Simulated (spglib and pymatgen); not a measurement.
**SnCl2 in P2₁/c**

```cif
data_Cl16Sn8
_chemical_formula_sum 'Sn8 Cl16'
_space_group_name_H-M_alt 'P21/c'
_space_group_IT_number 14
_space_group_name_Hall '-P 2ybc'
_cell_length_a 9.63048
_cell_length_b 4.32457
_cell_length_c 15.98444
_cell_angle_alpha 90.000
_cell_angle_beta 90.048
_cell_angle_gamma 90.000
loop_
_space_group_symop_operation_xyz
  'x, y, z'
  '-x, -y, -z'
  '-x, y+1/2, -z+1/2'
  'x, -y+1/2, z+1/2'
loop_
_atom_site_label
_atom_site_type_symbol
_atom_site_symmetry_multiplicity
_atom_site_Wyckoff_symbol
_atom_site_fract_x
_atom_site_fract_y
_atom_site_fract_z
_atom_site_occupancy
Sn1 Sn 4 e 0.56178 0.24041 0.11410 1
Sn2 Sn 4 e 0.06171 0.75259 0.13600 1
Cl1 Cl 4 e 0.14693 0.25075 0.26019 1
Cl2 Cl 4 e 0.35319 0.24762 0.00997 1
Cl3 Cl 4 e 0.57897 0.24872 0.32257 1
Cl4 Cl 4 e 0.92114 0.25057 0.07246 1
```

Question: Decompose the zone-centre vibrations into irreducible representations and say which are IR or Raman active.

Answer: Point group 2/m, 24 atoms in the primitive cell, 72 modes. Γ = 18Ag + 18Bg + 18Au + 18Bu. Acoustic: Au + 2Bu. IR active: 17Au + 16Bu. Raman active: 18Ag + 18Bg. Silent: none. (Labels as in phonopy's character tables, standard setting.)

Coordinates from mp-29179 of the Materials Project (computed, not measured). (spglib and pymatgen; tolerance 0.01 Å.)
